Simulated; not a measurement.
Unnamed-code run on BAs (F-43m, 2 atoms in the cell): self-consistent single point.

Level of theory: HSE06 (plane waves, PAW; the unnamed code).

```yaml
crystal:
  lattice:
    - [0.00000, 2.43252, 2.43252]
    - [2.43252, 0.00000, 2.43252]
    - [2.43252, 2.43252, 0.00000]
  atoms:
    - { symbol: B, position: [0.25000, 0.25000, 0.25000] }
    - { symbol: As, position: [0.00000, 0.00000, 0.00000] }
```

Reference input (self-consistent single point, DFT, HSE06, plane waves, default PAW files): basis.ecutwfc = 420 eV; kpoints.mp_grid.grid = 9 9 9; hamiltonian.xc = hse06; hamiltonian.pseudopotentials = {kind: paw}, with the files named one by one; scf.occupations.method = gaussian; scf.occupations.width = 0.02 eV. This run's input differs from it in these lines:

Input for the unnamed code:
```diff
@@ -13,3 +13,3 @@
   mp_grid:
-    grid: [9, 9, 9]
+    grid: [5, 5, 5]
 hamiltonian:
```

Output, abridged:

```
   [... inner SCF lines left out ...]
SCF 1 stopped early in 2 iterations: F = -5012.036715 eV  dr2 = 4.60e-5
Functional: x = pbe(κ = 0.804, μ = 0.2195149727645171) + 0.25 (exact − pbe) at short range (hse, ω = 0.20786987370883472 Å⁻¹), c = pbe(β = 0.06672455060314922); HSE06 as pw.x's `hse` composes it (authors' and Libxc's form: `xc: wpbeh`)
Exchange kernel: α = 0.2500, screened, ω = 0.2079 Å⁻¹, Wigner–Seitz truncation, v(0) = 1035.3111 eV·Å³, q-mesh 5×5×5, nearest image of the exchange supercell L = 17.20 Å, pair-density grid 15×15×15, without the augmentation charges, whose exchange [...]
SCF 2 stopped early in 6 iterations: F = -5013.402125 eV  dr2 = 4.19e-6
hybrid outer 1: dexx = +4.456e-3 eV, tail = 5.69e-5 eV
Exchange kernel: α = 0.2500, screened, ω = 0.2079 Å⁻¹, Wigner–Seitz truncation, v(0) = 1035.3111 eV·Å³, q-mesh 5×5×5, nearest image of the exchange supercell L = 17.20 Å, pair-density grid 15×15×15, without the augmentation charges, whose exchange [...]
SCF 3 converged in 4 iterations: F = -5013.402388 eV  dr2 = 3.07e-9
hybrid outer 2: dexx = +9.374e-7 eV, tail = 3.04e-8 eV, Δε = 2.99e-3 eV (about 1.25e-4 eV left of the loop's levels)
hybrid SCF converged: 2 outer / 10 inner (+2 warm-up), last move |dexx| = 9.37e-7 eV, tail = 3.04e-8 eV
Stability not checked (fock_operator)
Free energy (F): -5013.402388 eV
Frozen-core exchange: fock
Internal energy: -5013.402388 eV  (E = F + TS)
E sigma→0 (E₀):  -5013.402388 eV
Fermi energy:    10.837344 eV
--- Forces (eV/Å), atoms counted from 1 ---
  atom   1  B     -0.00000000    -0.00000000    -0.00000000
  atom   2  As    -0.00000000     0.00000000     0.00000000
--- Stress (GPa, compression-positive) ---
       -7.411575       0.000000      -0.000000
        0.000000      -7.411575       0.000000
       -0.000000       0.000000      -7.411575
  P = ⅓ Tr σ = -7.4116 GPa (-74.116 kbar)
  The stress holds the Pulay correction. Without it, at fixed plane waves, as pw.x and ABINIT print it: P = -7.4974 GPa
```

The run converged, with 12 iterations in all over 3 SCF loops. Against the reference run the free energy goes up by 24.6 meV/atom, the pressure goes from -7.55 to -7.41 GPa and the gap on the mesh goes from 1.930 to 1.891 eV.

The starting cell comes from a database of computed structures (which also holds hypothetical and non-ambient phases and stackings), without a prior relaxation at this level. Its lattice was rescaled by a random factor within 2.5 % of one. With a pressure of about -7 GPa the cell is away from its equilibrium volume at this level. The unnamed code's pressure includes its estimate of the finite-basis (Pulay) stress.
